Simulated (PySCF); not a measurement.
Gas-phase reaction: 2 GaBr3 + C2F4 ⇌ 2 GaF + 3 Br2 + 2 CF

Method: PySCF energies (xtb for GFN2) plus ideal-gas RRHO corrections (1 bar). † marks an energy on the PBE0/def2-TZVP geometry and frequencies; other levels use their own. MP2 freezes the core. 6-31G* has spherical d functions here. Open shells (unrestricted): CF (multiplicity 2); the rest are closed-shell singlets. GFN2 has no spin-polarisation term. Spin-orbit splitting is ignored; it lowers the true energy and changes the entropy of CF. Br, Ga: all electrons, no relativistic terms. MP2 isn't extrapolated to the basis-set limit.

| level | ΔH°(298 K), kJ |
|---|---|
| GFN2-xTB | 1336 |
| HF/6-31G* | 1310 |
| HF/def2-TZVP† | 1297 |
| MP2/def2-SVP† | ? |
| PBE0/def2-QZVP† | ? |

Q: Some entries are withheld; supply them.

A: 
- MP2/def2-SVP†, ΔH°(298 K), kJ: 1594
- PBE0/def2-QZVP†, ΔH°(298 K), kJ: 1444
